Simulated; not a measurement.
The program is run on Hf2Sb3Te (Cm, 6 atoms in the cell), and the run fails. The aim is a self-consistent single point with DFT, r2SCAN, plane waves, default PAW files made with PBE.

This input was run:

Input for the program:
```yaml
# Hf2Sb3Te
crystal:
  lattice:
    - [5.331370, -1.846145, 0.000000]
    - [5.331370, 1.846145, 0.000000]
    - [-4.250533, 0.000000, 7.649640]
  atoms:
    - { symbol: Hf, position: [0.154750, 0.154750, 0.189210] }
    - { symbol: Hf, position: [0.844980, 0.844980, 0.813130] }
    - { symbol: Sb, position: [0.854130, 0.854130, 0.471480] }
    - { symbol: Sb, position: [0.145570, 0.145570, 0.529330] }
    - { symbol: Sb, position: [0.592560, 0.592560, 0.884060] }
    - { symbol: Te, position: [0.408000, 0.408000, 0.112780] }
basis:
  ecutwfc: 40
kpoints:
  mp_grid: { grid: [5, 5, 2] }
hamiltonian:
  xc: r2scan
  pseudopotentials: { kind: paw }
scf:
  occupations: { method: methfessel_paxton, width: 0.1 }
output:
  forces: true
  eigenvalues: true
  stress: true
```

Output, abridged:

```
SCF iter   1: F=—  HF=-55153.185214 eV  |F-HF|=—  |Δ(HF+E_count)|=         —  Δρ=2.18e0  dr2=7.45e3  dr2_τ=6.51e1  ethr=1.77e-3  ⟨swp⟩=1.0  Hψ=1538  notcnv=0
all-band conjugate gradients solve this SCF's bands
preconditioner: auto → LDOS
SCF iter   2: F=—  HF=-47655.717988 eV  |F-HF|=—  |Δ(HF+E_count)|=    7.50e3  S|Δr|=    0.00e0  Δρ=3.73e-1  dr2=4.00e2  dr2_τ=6.82e0  ethr=1.77e-3  ⟨swp⟩=6.5  Hψ=7706  notcnv=0  defer=63
   [... lines left out ...]
SCF iter   8: F=—  HF=-47313.393805 eV  |F-HF|=—  |Δ(HF+E_count)|=   4.29e-5  S|Δr|=    0.00e0  Δρ=4.45e-5  dr2=1.34e-5  dr2_τ=4.75e-8  ethr=1.37e-7  ⟨swp⟩=2.1  Hψ=1385  notcnv=0  defer=62
SCF iter   9: F=—  HF=-47313.393806 eV  |F-HF|=—  |Δ(HF+E_count)|=   7.59e-7  S|Δr|=    0.00e0  Δρ=9.63e-6  dr2=4.82e-7  dr2_τ=2.95e-9  ethr=1.19e-8  ⟨swp⟩=1.9  Hψ=1388  notcnv=0  defer=62
SCF iter  10: F=-47313.393806 eV  HF=-47313.393806 eV  |F-HF|=9.81e-9  |Δ(HF+E_count)|=   1.40e-7  S|Δr|=    0.00e0  Δρ=1.73e-6  dr2=1.25e-8  dr2_τ=6.96e-11  ethr=8.85e-11  ⟨swp⟩=9.9  Hψ=4631  notcnv=0
Error: refused after 10 iterations: one_centre_occupation = 2.45e0 (threshold 2.00e0); read on the Te atom at site 5 (counted from 0), in its partial waves of l = 0. The loop had accepted its state. The figure is how many electrons the atom's PAW partial-wave expansion lays in one spin orbital inside its sphere. Of a state that the partial waves describe, at an atom whose sphere does not reach far into another's, it is at most what a level can hold: about one, and more with the corrected tetrahedra; the threshold leaves room over one. Most likely the run has filled a ghost state, a level that the dataset's projectors bind and the atom lacks (a dataset that is sound under one [...]
```

Question: What caused this, and what should be changed?

Answer: The fault is this: a cutoff meant in Ry typed as a bare number, read as eV. A bare number is read in the key's own unit, and eV, Ry (13.6 eV) and Ha (27.2 eV) lie far apart, so the setting ends up far from the one that was meant. To fix it, convert the value to the unit that the key expects. The run ended without a result after 10 iterations.

The sound input it was made from differs as follows (other fixes are possible):
```diff
-basis:
-  ecutwfc: 40
```

With that input, the run converged in 10 iterations: free energy E − TS (on the zero of these files) -57961.7340 eV; Fermi level (on the code's own zero) 13.94 eV; pressure -1.07 GPa; largest force (vector length) 0.230 eV/Å (DFT, r2SCAN, plane waves, default PAW files made with PBE).

On the sound input: the starting cell comes from a database of computed structures (which also holds hypothetical and non-ambient phases and stackings), without a prior relaxation at this level. Spin-orbit coupling is off. The program's pressure includes its estimate of the finite-basis (Pulay) stress. Without a gap this mesh is coarse (it stands for a supercell whose shortest vector is 18 Å).
